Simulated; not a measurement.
# Ba3PN (model cell, started as antiperovskite): from the cell to its phonons, part 2 of 3

Task: relax Ba3PN (model cell, started as antiperovskite), then find its harmonic phonons.

DFT PBEsol, scalar-relativistic, plane waves, PAW; PAW set soft_1.

So far. Step 3 (Relaxation, k-mesh 8×8×8, smearing width 0.1 eV): Little changed from the start: no atom moved by 0.005 Å and no cell edge by 0.1 %. The relaxed cell has a = 5.311 Å (conventional setting).

The structure was built from a prototype and need not be the compound's stable phase.

## Step 4: Tight relaxation

Phonons need a cell at rest on their own settings, so the relaxation is repeated with tight tolerances on forces and stress, using the mesh and the filling of the phonon run that follows.

input.yaml

```yaml
crystal:
  lattice:
    - [5.3105085465, 0.0, 0.0]
    - [0.0, 5.3105085465, 0.0]
    - [0.0, 0.0, 5.3105085465]
  atoms:
    - { symbol: P, position: [0.0, 0.0, 0.0] }
    - { symbol: "N", position: [0.5, 0.5, 0.5] }
    - { symbol: Ba, position: [0.5, 0.5, 0.0] }
    - { symbol: Ba, position: [0.5, 0.0, 0.5] }
    - { symbol: Ba, position: [0.0, 0.5, 0.5] }
kpoints:
  mp_grid: { grid: [8, 8, 8] }
hamiltonian:
  xc: pbesol
  pseudopotentials: { kind: paw, paw: { folder: soft_1 }, xc_functional: pbe }
scf:
  occupations: { method: methfessel_paxton, width: 0.2 }
output:
  forces: true
  stress: true
  eigenvalues: true
  write_density: true
  write_potential: true
  elf: true
  volumetric_format: npy
relax:
  adjacent_minimum: "off"
  f_tol: 0.001
  max_steps: 60
  cell: { stress_tol: 0.01 }
```

Run with:

```bash
$ dft run input.yaml --threads 4 --pin off --max-ram 16384MiB --backend cpu --events-out ev --progress --plain --runs-dir out
```

Numbers of over 12 decimals in the logs are rounded to 6 here.

The log of the run:

```text
[...]
Crystal: 5 atoms, lattice volume = 149.764 Å³
Basis set: ecut = 420 eV, 2945 PW (Γ), exchange–correlation on 72×72×72 points (8 copies of the dense FFT grid, shifted against one another)
Bands: 25, of which v1, the nominal top of the filled ones, is band 20 counted from 1 (19 counted from 0)
Symmetry: 48 space group operations
[...]
k-points: 35 of 512
[...]
--- Relaxed structure (2 steps of the walk, 2 accepted, 1 SCFs on fresh bases) ---
[...]
cell:  # Å, volume = 149.8505 Å³
    - [5.311528, 0, 0]
    - [0, 5.311528, 0]
    - [0, 0, 5.311528]
  atoms:
    - { symbol: P, position: [0, 0, 0] }
    - { symbol: N, position: [0.5, 0.5, 0.5] }
    - { symbol: Ba, position: [0.5, 0.5, 0] }
    - { symbol: Ba, position: [0.5, 0, 0.5] }
    - { symbol: Ba, position: [0, 0.5, 0.5] }
[key lines of the parts left out:]
SCF converged after 6 iterations
Free energy (F): -18710.253739 eV
Fermi energy:    8.750875 eV
P = ⅓ Tr σ = -0.0094 GPa (-0.094 kbar)
```

Elapsed: 7.9 s, on 4 threads of Arm Neoverse V2, shared host; peak memory 0.53 GiB.

Little changed from the start: no atom moved by 0.005 Å and no cell edge by 0.1 %.

This step gave:

| Property | Result |
| --- | --- |
| pressure | -0.009408 GPa |
| volume per atom | 29.97 Å³ |

Electrostatic potential energy in the ac plane at fractional y = 0.500, with atoms of N and Ba within 0.2 Å of it. With pseudopotentials it is smooth inside the atoms' cores, unlike the true potential.

Ten even steps from '0' (-57 eV) to '9' (11 eV), each cell a mean:
```
999984100268999
999986423589999
999998766899999
889999999999998
678999999999986
236899877999852
014899523799630
014899412799620
025899745899741
457999999999864
889999999999988
999999888899999
999997544689999
999985211378999
999984000268999
```
Columns run along a (5.3 Å; values clipped at the 3rd and 97th percentile), rows up along c (5.3 Å). Atoms in or near the plane, at fractional coordinates: N at (0.50, 0.50), Ba at (0.50, 0.00), Ba at (0.00, 0.50).

Valence density in the ac plane at fractional y = 0.500, with atoms of N and Ba within 0.2 Å of it. It is the smooth field of the valence electrons, not physical close to the nuclei.

Values in e/Å³, 15 rows by 15 columns, each cell a mean:
```
0.0 0.0 0.0 0.1 0.4 1.1 1.2 0.8 0.9 1.3 0.7 0.2 0.1 0.0 0.0
0.0 0.0 0.0 0.1 0.2 0.7 1.2 1.3 1.3 1.0 0.4 0.1 0.0 0.0 0.0
0.1 0.1 0.0 0.1 0.1 0.3 0.6 0.8 0.7 0.5 0.2 0.1 0.0 0.0 0.1
0.2 0.2 0.1 0.1 0.1 0.2 0.3 0.3 0.3 0.2 0.1 0.1 0.1 0.1 0.2
0.8 0.6 0.3 0.1 0.1 0.2 0.3 0.4 0.4 0.3 0.1 0.1 0.2 0.4 0.7
1.3 1.3 0.8 0.3 0.2 0.4 0.9 1.5 1.3 0.6 0.3 0.2 0.5 1.0 1.3
0.7 1.2 1.1 0.5 0.3 0.7 2.0 3.1 2.8 1.3 0.4 0.3 0.7 1.3 0.9
0.6 1.1 1.1 0.5 0.3 0.8 2.3 3.3 3.1 1.5 0.4 0.3 0.8 1.3 0.8
1.1 1.3 1.0 0.4 0.2 0.5 1.4 2.3 2.0 0.9 0.3 0.3 0.6 1.2 1.2
1.2 1.0 0.5 0.2 0.2 0.3 0.5 0.8 0.7 0.4 0.2 0.2 0.3 0.7 1.1
0.4 0.3 0.2 0.1 0.1 0.2 0.2 0.3 0.3 0.2 0.1 0.1 0.1 0.2 0.4
0.1 0.1 0.1 0.1 0.1 0.2 0.4 0.5 0.5 0.3 0.1 0.1 0.1 0.1 0.1
0.0 0.0 0.0 0.1 0.2 0.5 1.0 1.1 1.1 0.8 0.3 0.1 0.0 0.0 0.0
0.0 0.0 0.0 0.1 0.3 1.0 1.3 1.1 1.2 1.3 0.6 0.2 0.1 0.0 0.0
0.0 0.0 0.0 0.1 0.4 1.2 1.1 0.6 0.7 1.3 0.8 0.2 0.1 0.0 0.0
```
Columns run along a (5.3 Å), rows up along c (5.3 Å). Atoms in or near the plane, at fractional coordinates: N at (0.50, 0.50), Ba at (0.50, 0.00), Ba at (0.00, 0.50).

ELF in the ac plane at fractional y = 0.500, with atoms of N and Ba within 0.2 Å of it. It is the smooth field of the valence electrons, not physical close to the nuclei.

Ten even steps from '0' (0.01) to '9' (0.86), each cell a mean:
```
000279612895000
000059988972000
100015777630000
541001222210025
996114555531379
798427999952698
059528856952782
049528835952781
389428988952796
997226888741599
863012222210157
210002455410002
000037999861000
000169845994000
100289300795100
```
Columns run along a (5.3 Å), rows up along c (5.3 Å). Atoms in or near the plane, at fractional coordinates: N at (0.50, 0.50), Ba at (0.50, 0.00), Ba at (0.00, 0.50).

The forces vanish by symmetry and the pressure is -0.009 GPa, within the tolerances set. The cell now holds 29.97 Å³/atom.

## Step 5: Modes at Γ

The zone centre comes first: it holds the modes that light can see, as far as symmetry allows. No field response is asked, since the mesh shows no gap.

input.yaml, the sections that differ from step 4:

```yaml
crystal:
  lattice:
    - [5.3115276496, 0.0, 0.0]
    - [0.0, 5.3115276496, 0.0]
    - [0.0, 0.0, 5.3115276496]
  atoms:
    - { symbol: P, position: [0.0, 0.0, 0.0] }
    - { symbol: "N", position: [0.5, 0.5, 0.5] }
    - { symbol: Ba, position: [0.5, 0.5, 0.0] }
    - { symbol: Ba, position: [0.5, 0.0, 0.5] }
    - { symbol: Ba, position: [0.0, 0.5, 0.5] }
output:
  eigenvalues: true
phonons:
  method: dfpt
# kpoints, hamiltonian, scf: as in step 4
# relax: removed
```

The log of the run:

```text
zone centre: on kpoints.mp_grid the ground state, and the responses unless they are solved on pairs of k-points, stand on 125 of the mesh's 512 k-points, reduced under 8 symmetry operations, with k and −k counted as one. Each operation leaves every solved displacement unchanged or reverses it
[...]
Crystal: 5 atoms, lattice volume = 149.851 Å³
Basis set: ecut = 420 eV, 2945 PW (Γ), exchange–correlation on 72×72×72 points (8 copies of the dense FFT grid, shifted against one another)
Bands: 25, of which v1, the nominal top of the filled ones, is band 20 counted from 1 (19 counted from 0)
Symmetry: 48 space group operations
k-points: 125 of 512 (irreducible under 8 space group operations)
[...]
SCF iter   1: F=—  HF=-18710.704630 eV  |F-HF|=—  |Δ(HF+E_count)|=         —  Δρ=2.30e-2  dr2=1.97e0  ethr=3.10e-3  ⟨swp⟩=9.3  Hψ=37972  notcnv=0
[...]
SCF iter  11: F=-18710.253739 eV  HF=-18710.253739 eV  |F-HF|=1.09e-11  |Δ(HF+E_count)|=    0.00e0  S|Δr|=    0.00e0  Δρ=5.44e-8  dr2=6.70e-12  ethr=1.00e-12  ⟨swp⟩=14.2  Hψ=26067  notcnv=0
SCF 1 converged in 11 iterations: F = -18710.253739 eV  dr2 = 6.70e-12
[...]
DFPT response loops at Γ: preconditioner auto → Kerker (q_TF=auto, 2.189 Å⁻¹) (partly filled bands, converged f_vac=0.000); β = 1.00, the filter's whole step (`scf.mixing.beta` (0.50) is not read by the response loops under this deck's `scf.mixing.preconditioner`; to damp them name `kerker` or `kerker_dos`, under which they read `scf.mixing.beta`, and type it under 1.00, their step now; both keys bind the ground state too); Broyden in place of MSR1
SCF converged after 11 iterations
[...]
Free energy (F): -18710.253739 eV
[...]
Internal energy: -18710.258411 eV  (E = F + TS)
E sigma→0 (E₀):  -18710.254907 eV
Entropy (-TS):   0.004672 eV (0.934 meV/atom)
Fermi energy:    8.750875 eV
[...]
--- Band table (eV; the first three rows and the last of 125) ---
  k-point 0: bands = [... 16 lower, 7.9492, 8.6628, 8.6628, 8.7738, 8.7738, 8.7738, 9.1038, 9.1038, ... 6 higher]
  k-point 1: bands = [... 16 lower, 7.8137, 8.4236, 8.6899, 8.6899, 8.8164, 8.9548, 9.1563, 9.4438, ... 6 higher]
  k-point 2: bands = [... 16 lower, 7.5865, 7.6918, 8.5970, 8.5970, 9.2483, 9.3023, 9.4240, 10.1452, ... 6 higher]
  k-point 124: bands = [... 16 lower, 6.0864, 7.6815, 7.6815, 7.6815, 10.4037, 10.4037, 10.4037, 10.4273, ... 6 higher]
--- Phonons (Γ-DFPT): 4 representative perturbations + reference, on 125 of 512 k-points (Σ response iterations 12) ---
  k mesh reduced under 8 symmetry operations, with k and −k counted as one. Each operation leaves every solved displacement unchanged or reverses it
  ASR residual: 4.516e-5 → 0.000e0 eV/Å²; symmetrization residual: 3.475e-6 eV/Å²
  ASR residual per site (eV/Å²): 9.42e-7 4.52e-5 1.70e-5 1.70e-5 1.70e-5
  Γ frequencies (cm⁻¹): -226.57 -226.57 -226.57 -59.26 -59.26 -59.26 0.00 0.00 0.00 34.21 34.21 34.21 124.50 124.50 124.50
  non-analytic LO–TO correction: not included (Born effective charges unavailable; polar crystals: no LO–TO splitting at Γ)
```

Elapsed: 55 s, on 4 threads; peak memory 2.1 GiB; 3.5 min of CPU time.

In the SCF lines HF is the Harris–Foulkes energy and dr2 the Hartree energy of the density residual, in eV; the loop may stop once dr2 is under the threshold and the program's other checks hold. Hψ counts applications of the Hamiltonian.

This step gave:

```
sum-rule residual before enforcement                    : 4.52e-5 eV/Å²
point group                                             : m-3m
highest optical mode at the zone centre (no LO-TO term) : 124.5 cm⁻¹
lowest optical zone-centre mode                         : -226.6 cm⁻¹
```

Patterns of degenerate modes are one choice out of their space. The modes at Γ (shares of kinetic energy by element, %) (negative means imaginary):

| mode | frequency (cm⁻¹) | symmetry | P % | N % | Ba % |
| --- | --- | --- | --- | --- | --- |
| 1 | -226.6 | T1u | 1 | 95 | 5 |
| 2 | -226.6 | T1u | 1 | 95 | 5 |
| 3 | -226.6 | T1u | 1 | 95 | 5 |
| 4 | -59.3 | T2u | 0 | 0 | 100 |
| 5 | -59.3 | T2u | 0 | 0 | 100 |
| 6 | -59.3 | T2u | 0 | 0 | 100 |
| 7 | 0.0 | acoustic | 7 | 3 | 90 |
| 8 | 0.0 | acoustic | 7 | 3 | 90 |
| 9 | 0.0 | acoustic | 7 | 3 | 90 |
| 10 | 34.2 | T1u | 86 | 2 | 12 |
| 11 | 34.2 | T1u | 86 | 2 | 12 |
| 12 | 34.2 | T1u | 86 | 2 | 12 |
| 13 | 124.5 | T1u | 7 | 0 | 93 |
| 14 | 124.5 | T1u | 7 | 0 | 93 |
| 15 | 124.5 | T1u | 7 | 0 | 93 |

Displacements in mode 1 (-226.6 cm⁻¹), the largest set to 1:
```
P1   0.00  0.05 -0.01
N2   0.00  1.00 -0.22
Ba3  0.00 -0.05  0.00
Ba4  0.00 -0.02  0.01
Ba5  0.00 -0.05  0.01
```

Displacements in mode 15 (124.5 cm⁻¹), the largest set to 1:
```
P1   0.00  0.45 -0.67
N2   0.00  0.11 -0.17
Ba3  0.00  0.28  1.00
Ba4  0.00 -0.68 -0.42
Ba5  0.00  0.28 -0.42
```

Before it was imposed, the acoustic sum rule was missed by 4.5e-5 eV/Å². Small misses are needed for a sound result but don't prove that mesh and cutoff are converged. The lowest optical mode is imaginary, 226.6i cm⁻¹, so the energy falls along it.

(Part 2 of 3 ends here.)

[Logs are printed without paths, hosts, clocks, repeated set-up lines and the standing remarks that a program may print on its own settings, such as how far it seeks lower states.]

[Hosts, paths, dates, database ids (printed as entryN), source tags and the programs' standing remarks are cut or masked in the printed files.]
